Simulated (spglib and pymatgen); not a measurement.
# DyNiO₃: one structure

Space group Pnma (No. 62); a = 5.499 Å, b = 7.391 Å, c = 5.154 Å, α = β = γ = 90.00°

```
atom  site  symmetry       x       y       z
----  ----  --------  ------  ------  ------
Dy      4c       .m.  0.0735  0.2500  0.9804
Ni      4b        -1  0.0000  0.0000  0.5000
O       8d         1  0.1971  0.5499  0.1954
O       4c       .m.  0.4730  0.2500  0.0988
```

**Question.** List the strongest reflections for Cu Kα radiation (λ = 1.54184 Å).

**Answer.** Simulated powder pattern, Cu Kα, λ = 1.54184 Å (kinematic, ideal powder, no thermal factors, no anomalous dispersion; the 30 strongest lines at most, above 1 %, up to 2θ = 90°):

| 2θ (°) | d (Å) | I/Imax (%) | hkl |
|---|---|---|---|
| 23.66 | 3.760 | 15 | (101) |
| 24.08 | 3.695 | 11 | (020) |
| 26.60 | 3.352 | 25 | (111) |
| 32.57 | 2.749 | 18 | (200) |
| 34.01 | 2.636 | 100 | (121) |
| 34.81 | 2.577 | 43 | (002)+(210) |
| 40.54 | 2.225 | 4.6 | (112) |
| 42.78 | 2.114 | 9.9 | (022) |
| 43.94 | 2.061 | 8.9 | (131) |
| 48.41 | 1.880 | 16 | (202) |
| 49.32 | 1.848 | 15 | (040) |
| 49.69 | 1.835 | 9.0 | (230) |
| 50.06 | 1.822 | 15 | (212) |
| 54.57 | 1.682 | 19 | (311) |
| 59.04 | 1.565 | 4.3 | (321) |
| 60.36 | 1.534 | 7.1 | (240) |
| 61.78 | 1.502 | 11 | (042) |
| 61.91 | 1.499 | 20 | (123) |
| 62.10 | 1.495 | 6.2 | (232) |
| 66.07 | 1.414 | 10 | (331) |
| 69.56 | 1.352 | 4.1 | (410) |
| 71.60 | 1.318 | 8.3 | (242) |
| 73.50 | 1.288 | 4.3 | (004)+(420) |
| 77.19 | 1.236 | 5.2 | (313) |
| 80.19 | 1.197 | 4.8 | (412) |
| 82.39 | 1.171 | 8.2 | (161) |
| 83.12 | 1.162 | 3.9 | (252) |
| 83.97 | 1.152 | 4.7 | (214)+(422) |
| 86.71 | 1.123 | 5.4 | (351) |
| 87.27 | 1.117 | 4.6 | (333) |

Structure: Materials Project mp-19265, relaxed with DFT. By spglib and pymatgen, symprec 0.01 Å.
